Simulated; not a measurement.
The pair A = AsH3 (SMILES [AsH3]) (first 4 atoms), B = C2H6O (SMILES CCO); geometry from B3LYP-D3(BJ)/def2-TZVP.
(charge 0, multiplicity 1):
```xyz
13

As     0.2178     1.0026     0.7324
H     -1.2142     1.5007     0.8478
H     -0.2243    -0.3807     0.2761
H      0.3466     1.5029    -0.7079
C      1.1429    -0.9099     4.2137
C     -0.0798    -0.0174     4.3272
O     -1.0648    -0.3032     3.3344
H      1.8869    -0.6408     4.9670
H      1.5974    -0.8116     3.2272
H      0.8780    -1.9596     4.3694
H     -0.5185    -0.0911     5.3296
H      0.1946     1.0253     4.1638
H     -1.3124    -1.2315     3.4060
```

Cores are frozen in the correlated methods. Filled d and f shells under p-block atoms count as core. MP2 and its Hartree–Fock in aug-cc-pVTZ are density fitted.

The values were computed with Gaussian orbitals.

The counterpoise-corrected interaction energy is E(AB) − E(A in the pair's basis) − E(B in the pair's basis). Total energies (hartree):

| level | AB | A in the pair's basis | B in the pair's basis |
|---|---|---|---|
| HF/aug-cc-pVDZ | -2390.0058041 | -2235.9007309 | -154.1055407 |
| MP2/aug-cc-pVDZ | -2390.6495596 | -2236.0325628 | -154.6136438 |
| HF/aug-cc-pVTZ | -2390.1179496 | -2235.9736686 | -154.1448058 |
| MP2/aug-cc-pVTZ | -2390.8962239 | -2236.1342606 | -154.7580846 |
| CCSD(T)/aug-cc-pVDZ | -2390.7340450 | -2236.0652202 | -154.6657970 |

**Question.** Work out the counterpoise-corrected interaction energy at the basis-set limit: extrapolate the MP2 correlation part as X⁻³, take Hartree–Fock from the larger set, and add the CCSD(T) − MP2 difference of aug-cc-pVDZ.

**Answer.** 
1. Differences (1 hartree = 627.509 kcal/mol): HF/aug-cc-pVDZ 0.293; MP2/aug-cc-pVDZ -2.104; HF/aug-cc-pVTZ 0.329; MP2/aug-cc-pVTZ -2.434; CCSD(T)/aug-cc-pVDZ -1.900.
2. Correlation parts, MP2 less HF: -2.397 in aug-cc-pVDZ (X = 2), -2.763 in aug-cc-pVTZ (X = 3).
3. Limit (3³·(-2.763) − 2³·(-2.397))/(3³ − 2³) = -2.917; with HF/aug-cc-pVTZ it gives -2.588.
4. CCSD(T) less MP2 in aug-cc-pVDZ: 0.204.
Result: -2.38 kcal/mol, against -2.10 at MP2/aug-cc-pVDZ. It is an estimate of this method's limit, not of the exact value.
